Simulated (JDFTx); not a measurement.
An input for a modified build of JDFTx (Ni(111), linear PCM (GLSSA13), water, 1 M NaCl; bohr, hartree) and the course of its log:

```
lattice \
  4.6436280312 2.3218140250 0.0000000000 \
  0.0000000000 4.0214998419 0.0000000000 \
  0.0000000000 0.0000000000 41.5739747418
coords-type Lattice
ion Ni 0.0000000000 0.0000000000 -0.1367985540 0
ion Ni 0.3333333333 0.3333333333 -0.0455995180 0
ion Ni 0.6666666667 0.6666666667 0.0455995180 0
ion Ni 0.0000000000 0.0000000000 0.1367985540 0
ion-species pseudo/ni_pbe_v1.4.upf
elec-cutoff 20 100
elec-ex-corr gga-PBE
coulomb-interaction Slab 001
coulomb-truncation-embed 0 0 0
kpoint-folding 12 12 1
elec-smearing Fermi 0.004
elec-n-bands 47
spintype z-spin
elec-initial-magnetization 2.8 no
initial-magnetic-moments Ni 0.7 0.7 0.7 0.7
electronic-scf nIterations 100 energyDiffThreshold 1e-08 mixFraction 0.3
fluid LinearPCM
pcm-variant GLSSA13
fluid-solvent H2O
fluid-cation Na+ 1
fluid-anion Cl- 1
fluid-minimize nIterations 400 knormThreshold 1e-11
wavefunction read vac.wfns
elec-initial-eigenvals vac.eigenvals
dump-name f0.$VAR
dump End State Ecomponents EigStats BandEigs Forces ElecDensity IonicPositions Fillings Kpoints Dtot FluidDebug BoundCharge FluidDensity
```

```
[one cycle in 5 is shown, and the last three; fluid-solver lines are left out]
	FillingsUpdate:  mu: -0.178140558  nElectrons: 72.000000  magneticMoment: [ Abs: 3.08624  Tot: +2.66157 ]
SCF: Cycle:  0   F: -684.908981105666840   dF: -1.155e-06   |Residual|: 8.132e-04   |deigs|: 1.641e-05
	FillingsUpdate:  mu: -0.178107279  nElectrons: 72.000000  magneticMoment: [ Abs: 3.08713  Tot: +2.66173 ]
SCF: Cycle:  5   F: -684.908983000694093   dF: +8.111e-08   |Residual|: 1.430e-04   |deigs|: 3.214e-05
	FillingsUpdate:  mu: -0.178130784  nElectrons: 72.000000  magneticMoment: [ Abs: 3.08698  Tot: +2.66196 ]
SCF: Cycle: 10   F: -684.908983085803357   dF: -2.821e-08   |Residual|: 4.636e-05   |deigs|: 1.819e-05
	FillingsUpdate:  mu: -0.178146509  nElectrons: 72.000000  magneticMoment: [ Abs: 3.08692  Tot: +2.66205 ]
SCF: Cycle: 15   F: -684.908983056691341   dF: +4.998e-08   |Residual|: 1.453e-04   |deigs|: 3.031e-05
	FillingsUpdate:  mu: -0.178155237  nElectrons: 72.000000  magneticMoment: [ Abs: 3.08692  Tot: +2.66205 ]
SCF: Cycle: 20   F: -684.908983105345214   dF: +3.045e-09   |Residual|: 3.334e-05   |deigs|: 1.274e-05
	FillingsUpdate:  mu: -0.178148414  nElectrons: 72.000000  magneticMoment: [ Abs: 3.08690  Tot: +2.66204 ]
SCF: Cycle: 25   F: -684.908982975814297   dF: +1.317e-07   |Residual|: 1.800e-04   |deigs|: 2.302e-05
	FillingsUpdate:  mu: -0.178170175  nElectrons: 72.000000  magneticMoment: [ Abs: 3.08689  Tot: +2.66203 ]
SCF: Cycle: 30   F: -684.908983103492574   dF: -2.003e-08   |Residual|: 4.513e-05   |deigs|: 1.694e-05
	FillingsUpdate:  mu: -0.178154848  nElectrons: 72.000000  magneticMoment: [ Abs: 3.08689  Tot: +2.66202 ]
SCF: Cycle: 35   F: -684.908983108152256   dF: +8.835e-10   |Residual|: 2.669e-05   |deigs|: 1.113e-05
	FillingsUpdate:  mu: -0.178138585  nElectrons: 72.000000  magneticMoment: [ Abs: 3.08689  Tot: +2.66203 ]
SCF: Cycle: 40   F: -684.908983107629297   dF: -6.072e-09   |Residual|: 2.219e-05   |deigs|: 3.304e-05
	FillingsUpdate:  mu: -0.178140240  nElectrons: 72.000000  magneticMoment: [ Abs: 3.08690  Tot: +2.66203 ]
SCF: Cycle: 45   F: -684.908983081767133   dF: +1.487e-08   |Residual|: 8.095e-05   |deigs|: 2.683e-05
	FillingsUpdate:  mu: -0.178155467  nElectrons: 72.000000  magneticMoment: [ Abs: 3.08690  Tot: +2.66203 ]
SCF: Cycle: 50   F: -684.908983099015131   dF: -1.240e-08   |Residual|: 4.972e-05   |deigs|: 5.157e-06
	FillingsUpdate:  mu: -0.178162777  nElectrons: 72.000000  magneticMoment: [ Abs: 3.08690  Tot: +2.66203 ]
SCF: Cycle: 55   F: -684.908983106276764   dF: -1.488e-08   |Residual|: 3.150e-05   |deigs|: 1.115e-05
	FillingsUpdate:  mu: -0.178166413  nElectrons: 72.000000  magneticMoment: [ Abs: 3.08690  Tot: +2.66202 ]
SCF: Cycle: 60   F: -684.908983104515642   dF: +1.870e-09   |Residual|: 1.906e-05   |deigs|: 4.463e-06
	FillingsUpdate:  mu: -0.178151984  nElectrons: 72.000000  magneticMoment: [ Abs: 3.08690  Tot: +2.66202 ]
SCF: Cycle: 65   F: -684.908983094811106   dF: -9.957e-08   |Residual|: 6.263e-05   |deigs|: 5.290e-06
	FillingsUpdate:  mu: -0.178168795  nElectrons: 72.000000  magneticMoment: [ Abs: 3.08690  Tot: +2.66202 ]
SCF: Cycle: 70   F: -684.908983101635840   dF: +1.634e-09   |Residual|: 6.575e-05   |deigs|: 1.538e-05
	FillingsUpdate:  mu: -0.178166356  nElectrons: 72.000000  magneticMoment: [ Abs: 3.08690  Tot: +2.66202 ]
SCF: Cycle: 75   F: -684.908983099389502   dF: +5.899e-09   |Residual|: 3.317e-05   |deigs|: 4.823e-06
	FillingsUpdate:  mu: -0.178131633  nElectrons: 72.000000  magneticMoment: [ Abs: 3.08690  Tot: +2.66202 ]
SCF: Cycle: 80   F: -684.908983086697162   dF: +1.471e-08   |Residual|: 5.297e-05   |deigs|: 3.394e-05
	FillingsUpdate:  mu: -0.178152821  nElectrons: 72.000000  magneticMoment: [ Abs: 3.08690  Tot: +2.66202 ]
SCF: Cycle: 85   F: -684.908983092110361   dF: -2.928e-08   |Residual|: 6.358e-05   |deigs|: 1.811e-05
	FillingsUpdate:  mu: -0.178165249  nElectrons: 72.000000  magneticMoment: [ Abs: 3.08690  Tot: +2.66202 ]
SCF: Cycle: 90   F: -684.908983105666152   dF: -1.965e-08   |Residual|: 2.904e-05   |deigs|: 1.433e-05
	FillingsUpdate:  mu: -0.178168773  nElectrons: 72.000000  magneticMoment: [ Abs: 3.08690  Tot: +2.66202 ]
SCF: Cycle: 95   F: -684.908983098228305   dF: +6.349e-09   |Residual|: 3.404e-05   |deigs|: 4.419e-06
	FillingsUpdate:  mu: -0.178150814  nElectrons: 72.000000  magneticMoment: [ Abs: 3.08690  Tot: +2.66202 ]
SCF: Cycle: 97   F: -684.908983088070272   dF: -1.442e-08   |Residual|: 7.250e-05   |deigs|: 2.279e-05
	FillingsUpdate:  mu: -0.178165283  nElectrons: 72.000000  magneticMoment: [ Abs: 3.08690  Tot: +2.66202 ]
SCF: Cycle: 98   F: -684.908983106121354   dF: -1.805e-08   |Residual|: 3.375e-05   |deigs|: 1.392e-05
	FillingsUpdate:  mu: -0.178167000  nElectrons: 72.000000  magneticMoment: [ Abs: 3.08690  Tot: +2.66202 ]
SCF: Cycle: 99   F: -684.908983103659125   dF: +2.462e-09   |Residual|: 2.207e-05   |deigs|: 2.145e-06
SCF: None of the convergence criteria satisfied after 100 iterations.
IonicMinimize: Iter:   0  F: -684.908983103659125  |grad|_K:  0.000e+00
IonicMinimize: Converged (|grad|_K<1.000000e-04).
```

This run gave no converged result. The loop ran out of cycles short of its threshold. It has stalled and not diverged: the last ten energies span 7e-08 Ha, so the total is near its end, but levels, forces and charges aren't shown converged.
